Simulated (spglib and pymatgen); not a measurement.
Space group P6₃/mmc (No. 194); a = 6.4366 Å, b = 6.4366 Å, c = 4.3368 Å, α = 90.00°, β = 90.00°, γ = 120.00°

| atom | site | symmetry | x | y | z |
|---|---|---|---|---|---|
| Pm | 2d | -6m2 | 0.6667 | 0.3333 | 0.2500 |
| Zn | 6h | mm2 | 0.1419 | 0.2839 | 0.2500 |

In the conventional cell, repeated periodically, the Pm atom at (0.6667, 0.3333, 0.2500) of the first cell is replaced by Sc; no atom relaxes.

Which space group has the crystal after this change?

Hexagonal, point group -6m2 (order 12, from 24), Pearson symbol hP8. (No energy is implied.) Sites in one of the equivalent settings:

Space group P-6m2 (No. 187); a = 6.4366 Å, b = 6.4366 Å, c = 4.3368 Å, α = 90.00°, β = 90.00°, γ = 120.00°

```csv
atom,site,symmetry,x,y,z
Pm,1d,-6m2,0.3333,0.6667,0.5000
Sc,1e,-6m2,0.6667,0.3333,0.0000
Zn,3j,mm2,0.1419,0.2839,0.0000
Zn,3k,mm2,0.2839,0.1419,0.5000
```

Structure: Materials Project mp-862732, relaxed with DFT. Worked out with spglib and pymatgen to 0.01 Å.
